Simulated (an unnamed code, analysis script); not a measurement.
## Integrating the holding field of a free-standing triangular Nb monolayer, spacing 2.603 Å

Runs at fixed total moment give both an energy and the field that holds the moment. Check by hand that one is the integral of the other for a free-standing triangular Nb monolayer, spacing 2.603 Å, and predict a withheld energy.

Calculated with the unnamed code; PBE, PAW set soft_1.

## (1) The starting structure

The cell holds 1 atom: 1 Nb. Its edges and angles: a = 2.603 Å, b = 2.603 Å, c = 14.000 Å, α = 90.0°, β = 90.0°, γ = 120.0°. An idealised lattice of chosen spacing, in vacuum. Vacuum lies along c.

## (2) One of the runs

Contents of input.yaml:

```yaml
crystal:
  lattice:
    - [2.603, 0.0, 0.0]
    - [-1.3015, 2.254264, 0.0]
    - [0.0, 0.0, 14.0]
  atoms:
    - { symbol: Nb, position: [0.0, 0.0, 0.5], spin: 0.214 }
magnetization:
  spin_polarized: true
  initial_magnetization: 0.214
  spin_locking: { lock_magnetization: hard }
kpoints:
  mp_grid: { grid: [24, 24, 1] }
hamiltonian:
  xc: pbe
  pseudopotentials: { kind: paw, paw: { folder: soft_1 } }
scf:
  occupations: { method: fermi_dirac, width: 0.1 }
  max_iter: 120
  convergence: { dr2_threshold: 1.0e-08 }
  lower_state_search: "off"
basis:
  ecutwfc: 420.0
```

The run is started by

```bash
$ dft run input.yaml --threads 1 --pin off --max-ram 2560MiB --backend cpu --events-out ev --progress --plain --runs-dir out
```

Numbers of over 12 decimals in the logs are rounded to 6 here.

What it wrote:

```text
Engine: dft, aarch64-unknown-linux-gnu
Pseudopotentials: kind: paw
Pseudopotential: Nb, paw, valence charge 13, recommended cutoff 420 eV (normal), soft_1/Nb.paw
Functional definition: PBE
  parameter kappa = 0.804
  parameter beta = 0.066725
  exchange = pbe_x(kappa = kappa, mu = beta*pi^2/3)
  correlation = pbe_c(beta = beta)
Crystal: 1 atoms, lattice volume = 82.150 Å³
[...]
E_nonlocal   = 98.078112
  E_hartree    = 2391.942949
  E_xc         = -165.249386
  E_vxc        = -200.020819  (∫ρ·V_xc dr)
  E_paw        = -3083.350825  (= ΣΔE_a)
  E_vpaw       = -119.349973  (= ΣTr[D̂ρ^β])
  E_aug_tail   = 0.000043  (compensation charges beyond the density's cutoff)
  E_ewald      = 1070.527714
  E_smearing   = -0.041117  (= −TS)
  E_closure    = 0.000000  (closes the sum)
  Σ components = -4550.153275   (vs F -4550.153275, Δ=0.00e0)
[key lines of the parts left out:]
SCF converged after 9 iterations
Magnetization: 0.2140 μB (6.6070 up, 6.3930 down)
Free energy (F): -4550.153275 eV
Fermi energy:    0.243438 (↑ 0.343773, ↓ 0.143103) eV
```

It took 5.5 s on 1 thread of Arm Neoverse V1, shared host; peak memory 0.4 GiB.

## (3) The table

The runs differ in the fixed total moment M alone. Energies count from a run without spin. The field is B = (E_F↑ − E_F↓)/2μB.

| M (μB a cell) | E (meV a cell) | B (T) |
| --- | --- | --- |
| 0.214 | 10.77 | 1733 |
| 0.429 | 43.05 | 3438 |
| 0.643 | 95.70 | 5072 |
| 0.857 | 169.17 | 6812 |
| 1.071 | ? | 8712 |
| 1.286 | 385.40 | 10608 |
| 1.5 | 529.26 | 12628 |

Wanted: E at M = 1.071 μB.

## (4) The relation

Moving δN electrons from the down to the up channel costs (E_F↑ − E_F↓) δN and raises M by 2 μB δN, so dE/dM = (E_F↑ − E_F↓)/2μB = B, and one tesla is 0.05788 meV per μB. Between neighbours the trapezoid rule gives ΔE ≈ ½ (B₁ + B₂) ΔM × 0.05788:

| from M | to M | ΔE by the rule (meV) | ΔE of the runs (meV) |
| --- | --- | --- | --- |
| 0.214 | 0.429 | 32.18 | 32.28 |
| 0.429 | 0.643 | 52.71 | 52.65 |
| 0.643 | 0.857 | 73.60 | 73.47 |
| 0.857 | 1.071 | 96.15 | ? |
| 1.071 | 1.286 | 120.22 | ? |
| 1.286 | 1.5 | 143.91 | 143.86 |

So E(1.071) ≈ 169.17 + ½ × (6812 + 8712) × 0.214 × 0.05788 = 265.3 meV.

## (5) Outcome

| Item | Value |
| --- | --- |
| predicted energy | 265 meV |
| computed energy | 265 meV |

What this shows: The rule predicts 265.3 meV, and the run gave 265.2 meV; the trapezoid rule takes B as linear between the points. The field is positive throughout, so E rises with M over the whole range and no moment in it is held without a field. Only parallel starts were used; spin–orbit coupling and spin fluctuations are left out. Energies are free energies at a smearing of 0.1 eV, and with partly filled levels differences shift, at times strongly, as the smearing goes to zero. The cell was taken as built, with atoms unrelaxed. In doubt: the program's search for lower states was switched off, so a lower magnetic state than those reached may exist.

[Logs and program files are shortened in this print: banners, set-up blocks, solver, clock and traceback lines can be left out without a mark of their own.]

[Logs are printed without paths, hosts, clocks, repeated set-up lines and the standing remarks that a program may print on its own settings, such as how far it seeks lower states.]

[Hosts, paths, dates, database ids (printed as entryN), source tags and the programs' standing remarks are cut or masked in the printed files.]
